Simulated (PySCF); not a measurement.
Gas-phase reaction: 2 SnHCl3 ⇌ 2 SnCl3 + H2

Energies from PySCF, thermal terms from the rigid-rotor harmonic-oscillator model, ideal gas at 1 bar. † marks an energy on the PBE0/def2-TZVP geometry and frequencies; other levels use their own. MP2 and CCSD(T) freeze the core. Open shells (unrestricted): SnCl3 (multiplicity 2); the rest are closed-shell singlets. B3LYP is the form with VWN-RPA correlation. Sn: scalar-relativistic def2 core potential, no spin-orbit coupling. SnHCl3, SnCl3: computed as isolated molecules; such fragments, hydroxides, amides, oligomers or adducts are transient or little studied in the gas. MP2 isn't extrapolated to the basis-set limit; its ΔH°(298 K) is 165.1 kJ in def2-SVP and 166.4 kJ in def2-TZVPP. CCSD(T) isn't extrapolated to the basis-set limit. The harmonic model lacks anharmonicity and excited electronic states, which grow with temperature; levels with a mode under 35 cm⁻¹ are left out. Soft modes under 120 cm⁻¹ make the harmonic entropy rough for SnHCl3, SnCl3.

ΔH° and ΔS° at 298 K: B3LYP/def2-TZVP† 106 kJ, 142 J/K; CCSD(T)/def2-SVP† 162 kJ, 142 J/K; M06-2X/def2-TZVP† 120 kJ, 142 J/K; MP2/def2-SVP† 165 kJ, 142 J/K; PBE/def2-SVP 104 kJ, 145 J/K; PBE0/def2-TZVP 134 kJ, 142 J/K.

**Question.** With the heat capacities included, give log10 K (1 bar) at 600, 800, 1000, 1400, 2500 K from B3LYP/def2-TZVP†, CCSD(T)/def2-SVP†, M06-2X/def2-TZVP†, MP2/def2-SVP†, PBE/def2-SVP, PBE0/def2-TZVP.

**Answer.** 
```
T (K)  B3LYP/def2-TZVP†  CCSD(T)/def2-SVP†  M06-2X/def2-TZVP†  MP2/def2-SVP†  PBE/def2-SVP  PBE0/def2-TZVP
-----  ----------------  -----------------  -----------------  -------------  ------------  --------------
600                -1.7               -6.6               -2.9           -6.9          -1.4            -4.2
800                 0.6               -3.1               -0.3           -3.3           0.8            -1.2
1000                2.0               -1.0                1.2           -1.1           2.2             0.5
1400                3.5                1.4                3.0            1.3           3.7             2.4
2500                5.0                3.8                4.7            3.8           5.2             4.4
```
